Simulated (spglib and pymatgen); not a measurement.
```cif
data_Ga36Rh12Tb8
_chemical_formula_sum 'Tb8 Ga36 Rh12'
_space_group_name_H-M_alt 'Cmcm'
_space_group_IT_number 63
_space_group_name_Hall '-C 2c 2'
_cell_length_a 12.93785
_cell_length_b 7.51255
_cell_length_c 9.49543
_cell_angle_alpha 90.000
_cell_angle_beta 90.000
_cell_angle_gamma 90.000
loop_
_atom_site_label
_atom_site_type_symbol
_atom_site_symmetry_multiplicity
_atom_site_Wyckoff_symbol
_atom_site_fract_x
_atom_site_fract_y
_atom_site_fract_z
_atom_site_occupancy
Tb1 Tb 8 g 0.33559 0.33361 0.25000 1
Ga1 Ga 4 c 0.00000 0.12836 0.25000 1
Ga2 Ga 16 h 0.16611 0.16846 0.07739 1
Ga3 Ga 8 f 0.00000 0.66523 0.06559 1
Ga4 Ga 8 g 0.10395 0.44126 0.25000 1
Rh1 Rh 8 e 0.32855 0.00000 0.00000 1
Rh2 Rh 4 a 0.00000 0.00000 0.00000 1
```

Task: Compute the powder pattern for Cu Kα radiation (λ = 1.54184 Å).

Result: Simulated powder pattern, Cu Kα, λ = 1.54184 Å (kinematic, ideal powder, no thermal factors, no anomalous dispersion; the 30 strongest lines at most, above 1 %, up to 2θ = 90°):

```
2θ (°)  I/Imax (%)    hkl
------  ----------  -----
25.60           10  (311)
29.05           12  (221)
30.34           11  (022)
30.42           22  (312)
33.52           10  (402)
36.55          8.0  (130)
37.15           49  (023)
37.21          100  (313)
37.90           28  (004)
37.91           19  (421)
41.36           14  (132)
41.52           14  (512)
41.71           85  (330)
41.90           42  (600)
45.24           12  (314)
46.07          9.8  (332)
46.88           11  (423)
52.39          6.6  (042)
52.60           14  (622)
57.02          7.7  (043)
57.22           15  (623)
57.61           14  (334)
57.76          6.8  (604)
63.82          7.0  (026)
63.87           14  (316)
73.09           16  (353)
73.22           16  (643)
73.43           16  (913)
76.39           11  (930)
79.31           13  (626)
```

Coordinates from mp-1208547 of the Materials Project (computed, not measured). By spglib and pymatgen, symprec 0.01 Å.
